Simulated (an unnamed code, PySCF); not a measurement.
Reaction (SMILES): [CH3][Ge]([CH3])([CH3])[I] -> [CH3] (CH3) + [CH3][Ge]([CH3])[I] (the C-Ge bond at the site shown breaks; other sites are not compared here)
Geometries: B3LYP-D3(BJ)/def2-TZVP minima from the unnamed code. Frequencies are from the unnamed code or PySCF.

Property: bond dissociation energy (enthalpy at 298 K, with B3LYP-D3(BJ) rigid-rotor harmonic-oscillator terms), in kcal/mol. Cores are frozen in the correlated levels unless marked. UHF or UKS for open shells. Spin-orbit coupling is left out. Frozen are the shells of the preceding noble gas and the d and f shells that filled before the atom's block. Past Kr the def2 sets carry scalar-relativistic core potentials. STO-3G rows are all-electron and non-relativistic. Basis-set limits of correlation are two-point, X^-3; Hartree-Fock from the larger set.

```
level                                      program  bond dissociation energy (kcal/mol)
----------------------------------  --------------  -----------------------------------
r2SCAN/def2-TZVPD                          unnamed                                 72.3
B3LYP-D3(BJ)/def2-TZVPD            unnamed + dftd3                           (withheld)
PBE0/def2-SVP                              unnamed                           (withheld)
PBE0/def2-TZVPD                            unnamed                           (withheld)
BHLYP-D3(BJ)/def2-TZVPD            unnamed + dftd3                                 74.6
r2SCANh-D4/def2-TZVPD              unnamed + dftd4                                 73.1
r2SCANh/def2-TZVPD                         unnamed                                 72.4
HSE06-D3(BJ)/def2-TZVPD            unnamed + dftd3                           (withheld)
wB97M-V/def2-TZVPD                         unnamed                                 79.8
B2GP-PLYP-D4/def2-TZVPD            unnamed + dftd4                                 77.5
SCS-MP2/STO-3G                             unnamed                                102.8
CCSD(T)/CBS(def2-TZVPP,def2-QZVPP)         unnamed                                 80.0
```

### Question
Complete the blanks.

### Answer

- B3LYP-D3(BJ)/def2-TZVPD, bond dissociation energy (kcal/mol): 74.3
- PBE0/def2-SVP, bond dissociation energy (kcal/mol): 77.2
- PBE0/def2-TZVPD, bond dissociation energy (kcal/mol): 75.4
- HSE06-D3(BJ)/def2-TZVPD, bond dissociation energy (kcal/mol): 77.1
